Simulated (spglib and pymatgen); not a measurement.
# Nd3SiAgSe7 structure problem

```cif
data_Ag2Nd6Se14Si2
_chemical_formula_sum 'Nd6 Si2 Ag2 Se14'
_space_group_name_H-M_alt 'P63'
_space_group_IT_number 173
_space_group_name_Hall 'P 6c'
_cell_length_a 10.76643
_cell_length_b 10.76643
_cell_length_c 6.07553
_cell_angle_alpha 90.000
_cell_angle_beta 90.000
_cell_angle_gamma 120.000
loop_
_atom_site_label
_atom_site_type_symbol
_atom_site_symmetry_multiplicity
_atom_site_Wyckoff_symbol
_atom_site_fract_x
_atom_site_fract_y
_atom_site_fract_z
_atom_site_occupancy
Nd1 Nd 6 c 0.35736 0.12640 0.46650 1
Si1 Si 2 b 0.33333 0.66667 0.37651 1
Ag1 Ag 2 a 0.00000 0.00000 0.01667 1
Se1 Se 6 c 0.10871 0.52204 0.22515 1
Se2 Se 6 c 0.17528 0.27109 0.48350 1
Se3 Se 2 b 0.66667 0.33333 0.25071 1
```

Compute the powder pattern for Cu Kα radiation (λ = 1.54184 Å).

Simulated powder pattern, Cu Kα, λ = 1.54184 Å (kinematic, ideal powder, no thermal factors, no anomalous dispersion; the 30 strongest lines at most, above 1 %, up to 2θ = 90°):

```json
[
 {"2θ (°)": "9.49", "I/Imax (%)": "37", "hkl": "(1 0 -1 0)"},
 {"2θ (°)": "17.42", "I/Imax (%)": "21", "hkl": "(1 0 -1 1)"},
 {"2θ (°)": "22.06", "I/Imax (%)": "21", "hkl": "(1 1 -2 1)"},
 {"2θ (°)": "24.06", "I/Imax (%)": "31", "hkl": "(2 0 -2 1)"},
 {"2θ (°)": "25.27", "I/Imax (%)": "24", "hkl": "(2 1 -3 0)+(1 2 -3 0)"},
 {"2θ (°)": "29.30", "I/Imax (%)": "60", "hkl": "(2 1 -3 1)+(1 2 -3 1)"},
 {"2θ (°)": "29.40", "I/Imax (%)": "24", "hkl": "(0002)"},
 {"2θ (°)": "30.96", "I/Imax (%)": "71", "hkl": "(1 0 -1 2)"},
 {"2θ (°)": "32.36", "I/Imax (%)": "47", "hkl": "(3 0 -3 1)"},
 {"2θ (°)": "33.29", "I/Imax (%)": "73", "hkl": "(2 2 -4 0)"},
 {"2θ (°)": "33.88", "I/Imax (%)": "13", "hkl": "(1 1 -2 2)"},
 {"2θ (°)": "34.69", "I/Imax (%)": "100", "hkl": "(3 1 -4 0)+(1 3 -4 0)"},
 {"2θ (°)": "35.26", "I/Imax (%)": "33", "hkl": "(2 0 -2 2)"},
 {"2θ (°)": "37.81", "I/Imax (%)": "41", "hkl": "(1 3 -4 1)+(3 1 -4 1)"},
 {"2θ (°)": "39.15", "I/Imax (%)": "75", "hkl": "(2 1 -3 2)+(1 2 -3 2)"},
 {"2θ (°)": "44.93", "I/Imax (%)": "16", "hkl": "(2 3 -5 1)+(3 2 -5 1)"},
 {"2θ (°)": "45.00", "I/Imax (%)": "30", "hkl": "(2 2 -4 2)"},
 {"2θ (°)": "46.10", "I/Imax (%)": "34", "hkl": "(3 1 -4 2)+(1 3 -4 2)"},
 {"2θ (°)": "47.10", "I/Imax (%)": "23", "hkl": "(4 1 -5 1)+(1 4 -5 1)"},
 {"2θ (°)": "51.25", "I/Imax (%)": "12", "hkl": "(5 0 -5 1)"},
 {"2θ (°)": "52.09", "I/Imax (%)": "13", "hkl": "(2 1 -3 3)+(1 2 -3 3)"},
 {"2θ (°)": "52.31", "I/Imax (%)": "19", "hkl": "(3 2 -5 2)+(2 3 -5 2)"},
 {"2θ (°)": "60.77", "I/Imax (%)": "12", "hkl": "(4 2 -6 2)+(2 4 -6 2)"},
 {"2θ (°)": "61.00", "I/Imax (%)": "14", "hkl": "(0004)"},
 {"2θ (°)": "62.49", "I/Imax (%)": "13", "hkl": "(3 4 -7 1)+(4 3 -7 1)"},
 {"2θ (°)": "63.43", "I/Imax (%)": "27", "hkl": "(1 5 -6 2)+(5 1 -6 2)"},
 {"2θ (°)": "67.67", "I/Imax (%)": "20", "hkl": "(6 1 -7 1)+(1 6 -7 1)"},
 {"2θ (°)": "72.12", "I/Imax (%)": "22", "hkl": "(3 1 -4 4)+(1 3 -4 4)"},
 {"2θ (°)": "72.67", "I/Imax (%)": "12", "hkl": "(3 5 -8 1)+(7 0 -7 1)"},
 {"2θ (°)": "82.98", "I/Imax (%)": "11", "hkl": "(6 1 -7 3)+(1 6 -7 3)"}
]
```

The structure is the DFT-relaxed one (GGA, GGA+U or r2SCAN) of Materials Project entry mp-17827. By spglib and pymatgen, symprec 0.01 Å.
